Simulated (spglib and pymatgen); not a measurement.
## La₅Ge₃ structure problem

```
CELL_PARAMETERS angstrom
      9.01628     0.00000     0.00000
     -4.50814     7.80833     0.00000
      0.00000     0.00000     6.96326
ATOMIC_POSITIONS crystal
  La 0.66667 0.33333 0.00000
  La 0.33333 0.66667 0.00000
  La 0.33333 0.66667 0.50000
  La 0.66667 0.33333 0.50000
  La 0.75058 0.75058 0.75000
  La 0.24942 0.24942 0.25000
  La 0.00000 0.75058 0.25000
  La 0.00000 0.24942 0.75000
  La 0.24942 0.00000 0.75000
  La 0.75058 0.00000 0.25000
  Ge 0.39176 0.39176 0.75000
  Ge 0.60824 0.60824 0.25000
  Ge 0.00000 0.39176 0.25000
  Ge 0.00000 0.60824 0.75000
  Ge 0.60824 0.00000 0.75000
  Ge 0.39176 0.00000 0.25000
```

Problem. Give the reciprocal lattice vectors (with 2π) and the volume of the Brillouin zone.

Solution. rows in 1/Å:
```
0.6969  0.4023  0.0000
0.0000  0.8047  0.0000
0.0000  0.0000  0.9023
```

Zone volume 0.5060 Å⁻³.

Problem. How many irreducible k-points remain of a Γ-centred 5×5×5 mesh, with time reversal?

Solution. 15 of 125.

Problem. Which high-symmetry points and path would a band plot use?

Solution. This is not unique; one that fits is the path of Hinuma et al. (seekpath, lattice type hP2): Γ–M, M–K, K–Γ, Γ–A, A–L, L–H, H–A, L–M, H–K.

```
point      k1      k2      k3
-----  ------  ------  ------
Γ      0.0000  0.0000  0.0000
M      0.5000  0.0000  0.0000
K      0.3333  0.3333  0.0000
A      0.0000  0.0000  0.5000
L      0.5000  0.0000  0.5000
H      0.3333  0.3333  0.5000
```

Coordinates from mp-1188469 of the Materials Project (computed, not measured). Worked out with spglib and pymatgen to 0.01 Å.
